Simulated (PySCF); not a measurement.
Gas-phase reaction: InCH₃ + 2 C₂H₅ → In(CH₃)₃ + 2 CH₂

Energies from PySCF, thermal terms from the rigid-rotor harmonic-oscillator model, ideal gas at 1 bar. S°(298 K) at PBE0/def2-TZVP differs from the NASA 1993 table for C₂H₅ (+9 J/mol/K); whether the harmonic model or the table's entry is off was not settled. † marks an energy on the PBE0/def2-TZVP geometry and frequencies; other levels use their own. CCSD(T) freezes the core. Open shells (unrestricted): C₂H₅ (multiplicity 2), CH₂ (multiplicity 3); the rest are closed-shell singlets. B3LYP is the form with VWN-RPA correlation. In: scalar-relativistic def2 core potential, no spin-orbit coupling. Methyl groups turn as free rotors in In(CH₃)₃. InCH₃: computed as isolated molecules; such fragments, hydroxides, amides, oligomers or adducts are transient or little studied in the gas. CCSD(T) isn't extrapolated to the basis-set limit. The harmonic model lacks anharmonicity and excited electronic states, which grow with temperature; levels with a mode under 35 cm⁻¹ are left out. Internal rotation in C₂H₅ is treated as a harmonic vibration of one conformer, which makes the entropy rough. Soft modes under 120 cm⁻¹ make the harmonic entropy rough for In(CH₃)₃.

| level | ΔE electronic, kJ | ΔH°(298 K), kJ | ΔS°(298 K), J/K | ΔG°(1000 K), kJ |
|---|---|---|---|---|
| B3LYP/def2-TZVP† | 522 | 495 | -10 | 498 |
| BLYP/def2-TZVP† | 531 | 504 | -10 | 507 |
| CCSD(T)/def2-SVP† | 481 | 454 | -10 | 457 |
| HF/def2-TZVP† | 365 | 338 | -10 | 341 |
| PBE/def2-SVP | 536 | 511 | -8 | 512 |
| PBE/def2-TZVP† | 517 | 490 | -10 | 493 |
| PBE0/def2-SVP† | 517 | 490 | -10 | 493 |
| PBE0/def2-TZVP | 499 | 472 | -10 | 475 |
| LDA/def2-TZVP† | 556 | 529 | -10 | 532 |
| ωB97X-V/def2-TZVP† | 498 | 471 | -10 | 474 |
ΔH° is lowest at HF/def2-TZVP† and highest at LDA/def2-TZVP†. No reference value is set beside these.
